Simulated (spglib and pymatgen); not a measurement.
An unreduced description of a crystal follows.

```
CELL_PARAMETERS angstrom
     -4.55029    -4.55029     3.42792
      0.00000     9.10057     0.00000
     -9.10057     9.10057     0.00000
ATOMIC_POSITIONS crystal
  B  0.63842 0.98300 0.93367
  B  0.63842 0.38640 0.43367
  B  0.63842 0.78980 0.53027
  B  0.63842 0.38640 0.03027
  Cu 0.63842 0.38640 0.61487
  Cu 0.63842 0.15220 0.34907
  Cu 0.63842 0.38640 0.84907
  Cu 0.63842 0.62060 0.11487
  O  0.63842 0.38640 0.13677
  O  0.63842 0.38640 0.32717
  O  0.63842 0.57680 0.63677
  O  0.63842 0.86640 0.90107
  O  0.63842 0.86640 0.08287
  O  0.63842 0.90640 0.56287
  O  0.63842 0.20460 0.58287
  O  0.63842 0.19600 0.82717
  O  0.63842 0.90640 0.38107
  O  0.63842 0.56820 0.40107
  O  0.63842 0.20460 0.06287
  O  0.63842 0.56820 0.88107
  Sr 0.13842 0.38640 0.98197
  Sr 0.13842 0.38640 0.48197
```

**Question.** Determine the space group and list the independent atoms.

**Answer.** Tetragonal, point group 4/mmm, Pearson symbol tI44; the primitive cell holds 22 atoms. Sites, in one of the equivalent choices of origin:

Space group I4/mcm (No. 140); a = 9.101 Å, b = 9.101 Å, c = 6.856 Å, α = 90.00°, β = 90.00°, γ = 90.00°

| atom | site | symmetry | x | y | z |
|---|---|---|---|---|---|
| Sr | 4a | 422 | 0.0000 | 0.0000 | 0.2500 |
| Cu | 8h | m.2m | 0.3829 | 0.1171 | 0.0000 |
| B | 8h | m.2m | 0.2017 | 0.2983 | 0.0000 |
| O | 16k | m.. | 0.1691 | 0.1491 | 0.0000 |
| O | 8h | m.2m | 0.0952 | 0.4048 | 0.0000 |

Structure: Materials Project mp-558472, relaxed with DFT. Analysis: spglib and pymatgen, 0.01 Å.
